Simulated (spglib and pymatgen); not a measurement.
Space group Pm-3m (No. 221); a = 4.804 Å, b = 4.804 Å, c = 4.804 Å, α = 90.00°, β = 90.00°, γ = 90.00°

```json
[
 {"atom": "Pm", "site": "3c", "symmetry": "4/mm.m", "x": "0.0000", "y": "0.5000", "z": "0.5000"},
 {"atom": "Ga", "site": "1a", "symmetry": "m-3m", "x": "0.0000", "y": "0.0000", "z": "0.0000"}
]
```

The cell is strained by -3 % along [110]; perpendicular directions and fractional coordinates are kept.

### Question
Which space group has the crystal after this change?

### Answer
Orthorhombic, point group mmm (order 8, from 48), Pearson symbol oS8. Geometry alone; nothing is said of energy. Sites in one of the equivalent settings:

Space group Cmmm (No. 65); a = 6.5904 Å, b = 6.7942 Å, c = 4.8042 Å, α = β = γ = 90.00°

```json
[
 {"atom": "Pm", "site": "4f", "symmetry": "..2/m", "x": "0.2500", "y": "0.2500", "z": "0.5000"},
 {"atom": "Pm", "site": "2b", "symmetry": "mmm", "x": "0.0000", "y": "0.5000", "z": "0.0000"},
 {"atom": "Ga", "site": "2a", "symmetry": "mmm", "x": "0.0000", "y": "0.0000", "z": "0.0000"}
]
```

The structure is the DFT-relaxed one (GGA, GGA+U or r2SCAN) of Materials Project entry mp-1186501. By spglib and pymatgen, symprec 0.01 Å.
